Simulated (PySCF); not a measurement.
All values below come from B3LYP-D3(BJ)/def2-TZVP // M06-2X/def2-TZVP (PySCF). All species are isolated molecules in the gas phase. B3LYP has the VWN-RPA correlation part, as in Gaussian. Delta-SCF ions had no search for a lower state. Excitations are Tamm–Dancoff values on a coarser integration grid. The basis has no diffuse functions, so Rydberg states are missing or too high.

Reference species (SMILES): `CC=C=O` (neutral, multiplicity 1).

The HOMO–LUMO gap comes out as 5.33 eV, the vertical ionisation energy (Delta-SCF) is 9.02 eV and the T1 excitation (TDA) is 3.27 eV. The HOMO comes out as -6.38 eV.

After one change: the HOMO–LUMO gap rises by 2.53 eV; the vertical ionisation energy (Delta-SCF) increases by 0.13 eV; the T1 excitation (TDA) goes up by 2.26 eV; the HOMO falls by 0.03 eV.

**Question.** Which change was made? The new species is one of these.
(A) `C1[C@@H]2O[C@H]12`
(B) `C#COC`
(C) `C=C1CO1`
(D) `OC1C=C1` (H–O–C–C torsion 97°)

**Answer.** A, `C1[C@@H]2O[C@H]12`
